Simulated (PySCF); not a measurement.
Gas-phase reaction: 3 GeF4 + N2 → 3 GeF2 + 2 NF3

Computed with PySCF and rigid-rotor harmonic-oscillator thermochemistry at 1 bar. † marks an energy on the PBE0/def2-TZVP geometry and frequencies; other levels use their own. 6-31G* has spherical d functions here. All species are closed-shell singlets. B3LYP is the form with VWN-RPA correlation. Ge: all electrons, no relativistic terms. The harmonic model lacks anharmonicity and excited electronic states, which grow with temperature; levels with a mode under 35 cm⁻¹ are left out.

```csv
level,"ΔE electronic, kJ","ΔH°(298 K), kJ","ΔS°(298 K), J/K","ΔG°(2000 K), kJ"
B3LYP/6-31G*,1527,1518,233,1099
HF/6-31G*,1868,1865,235,1452
HF/def2-TZVP†,1985,1975,232,1559
M06-2X/def2-TZVP†,1861,1851,232,1435
PBE/def2-TZVP†,1490,1481,232,1064
PBE0/def2-SVP†,1609,1599,232,1183
r2SCAN/def2-TZVP†,1674,1665,232,1249
ωB97M-V/def2-TZVP†,1670,1661,232,1245
ωB97X-V/def2-TZVP†,1700,1690,232,1274
```
ΔH° is lowest at PBE/def2-TZVP† and highest at HF/def2-TZVP†. No reference value is set beside these.
